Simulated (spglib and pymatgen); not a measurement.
NbInO₄ structure problem

Space group P2/c (No. 13); a = 4.8788 Å, b = 5.8300 Å, c = 5.1848 Å, α = 90.00°, β = 90.86°, γ = 90.00°

```
atom  site  symmetry       x       y       z
----  ----  --------  ------  ------  ------
Nb      2e         2  0.0000  0.1793  0.2500
In      2f         2  0.5000  0.6807  0.2500
O       4g         1  0.2613  0.3829  0.4029
O       4g         1  0.2161  0.1028  0.9367
```

With the formal charges Nb +5, In +3, O -2, give the electrostatic site potentials and the Ewald energy per formula unit.

Ewald energy -276.10 eV per NbInO4 (-26640 kJ/mol). Potentials: Nb (2e) -50.67 V, In (2f) -34.08 V, O (4g at 0.261, 0.383, 0.403) 23.57 V, O (4g at 0.216, 0.103, 0.937) 25.58 V (zero of potential: the cell average). This is the point-charge term alone, without repulsion, polarisation or covalency.

Structure: Materials Project mp-9595, relaxed with DFT. Worked out with spglib and pymatgen to 0.01 Å.
